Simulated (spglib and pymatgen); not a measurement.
```cif
data_Ag4Cs4F12
_chemical_formula_sum 'Cs4 Ag4 F12'
_space_group_name_H-M_alt 'I4/mcm'
_space_group_IT_number 140
_space_group_name_Hall '-I 4 2c'
_cell_length_a 6.32376
_cell_length_b 6.32376
_cell_length_c 8.74326
_cell_angle_alpha 90.000
_cell_angle_beta 90.000
_cell_angle_gamma 90.000
loop_
_atom_site_label
_atom_site_type_symbol
_atom_site_symmetry_multiplicity
_atom_site_Wyckoff_symbol
_atom_site_fract_x
_atom_site_fract_y
_atom_site_fract_z
_atom_site_occupancy
Cs1 Cs 4 a 0.00000 0.00000 0.25000 1
Ag1 Ag 4 d 0.00000 0.50000 0.00000 1
F1 F 8 h 0.23467 0.26533 0.00000 1
F2 F 4 b 0.00000 0.50000 0.25000 1
```

Task: Decompose the zone-centre vibrations into irreducible representations and say which are IR or Raman active.

Result: Point group 4/mmm, 10 atoms in the primitive cell, 30 modes. Γ = A1g + 2A2g + B1g + 2B2g + 3Eg + 4A2u + 2B1u + 6Eu. Acoustic: A2u + Eu. IR active: 3A2u + 5Eu. Raman active: A1g + B1g + 2B2g + 3Eg. Silent: 2A2g + 2B1u. (Labels as in phonopy's character tables, standard setting.)

Task: Which tensor components does the point group allow?

Result: 
- Point group = 4/mmm
- Centre of inversion = yes
- Chiral (Sohncke) group = no
- Spontaneous polarisation = forbidden
- Dielectric tensor = 2 independent; non-zero ε11, ε22, ε33
- Piezoelectric tensor = all zero
- Elastic tensor = 6 independent; non-zero C11, C12, C13, C22, C23, C33, C44, C55, C66

(Cartesian frame: a along x, b in the xy plane; Voigt indices.)

Coordinates from mp-561920 of the Materials Project (computed, not measured). (spglib and pymatgen; tolerance 0.01 Å.)
